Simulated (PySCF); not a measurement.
Gas-phase reaction: 3 SiF4 + 3 O ⇌ Si3O3 + 6 F2

Method: PySCF energies plus ideal-gas RRHO corrections (1 bar). † marks an energy on the PBE0/def2-TZVP geometry and frequencies; other levels use their own. 6-31G* has spherical d functions here. Open shells (unrestricted): O (multiplicity 3, electronic degeneracy 9); the rest are closed-shell singlets. Spin-orbit splitting is ignored; it lowers the true energy and changes the entropy of O. B3LYP is the form with VWN-RPA correlation. Si3O3: computed as isolated molecules; such fragments, hydroxides, amides, oligomers or adducts are transient or little studied in the gas. The harmonic model lacks anharmonicity and excited electronic states, which grow with temperature; levels with a mode under 35 cm⁻¹ are left out. Soft modes under 120 cm⁻¹ make the harmonic entropy rough for Si3O3.

| level | ΔE electronic, kJ | ΔH°(298 K), kJ | ΔS°(298 K), J/K | ΔG°(1200 K), kJ |
|---|---|---|---|---|
| B3LYP/6-31G* | 3115 | 3096 | 206 | 2861 |
| HF/def2-TZVP† | 4318 | 4302 | 206 | 4069 |
| PBE/def2-SVP | 2770 | 2751 | 203 | 2520 |
| PBE/def2-TZVP† | 2936 | 2920 | 206 | 2687 |
| PBE0/def2-SVP† | 3090 | 3074 | 206 | 2841 |
ΔH° is lowest at PBE/def2-SVP and highest at HF/def2-TZVP†. No reference value is set beside these.
